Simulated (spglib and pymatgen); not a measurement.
**Nd2MgCu2 in P4/mbm**

Space group P4/mbm (No. 127); a = b = 7.811 Å, c = 3.806 Å, α = β = γ = 90.00°

```json
[
 {"atom": "Nd", "site": "4h", "symmetry": "m.2m", "x": "0.3297", "y": "0.1703", "z": "0.5000"},
 {"atom": "Mg", "site": "2a", "symmetry": "4/m..", "x": "0.0000", "y": "0.0000", "z": "0.0000"},
 {"atom": "Cu", "site": "4g", "symmetry": "m.2m", "x": "0.1210", "y": "0.3790", "z": "0.0000"}
]
```

All Cu atoms are moved by 0.15 Å along [100], the rest is kept.

Q: Which space group has the crystal after this change?

A: Orthorhombic, point group mm2 (order 4, from 16), Pearson symbol oP10. Geometry alone; nothing is said of energy. Sites in one of the equivalent settings:

Space group Pmc2₁ (No. 26); a = 3.806 Å, b = 7.811 Å, c = 7.811 Å, α = 90.00°, β = 90.00°, γ = 90.00°

```tsv
atom	site	symmetry	x	y	z
Nd	2b	m..	0.5000	0.5797	0.3297
Nd	2b	m..	0.5000	0.0797	0.1703
Mg	2a	m..	0.0000	0.7500	0.0000
Cu	2a	m..	0.0000	0.3710	0.1402
Cu	2a	m..	0.0000	0.1290	0.8982
```

Structure: Materials Project mp-16638, relaxed with DFT. Analysis: spglib and pymatgen, 0.01 Å.
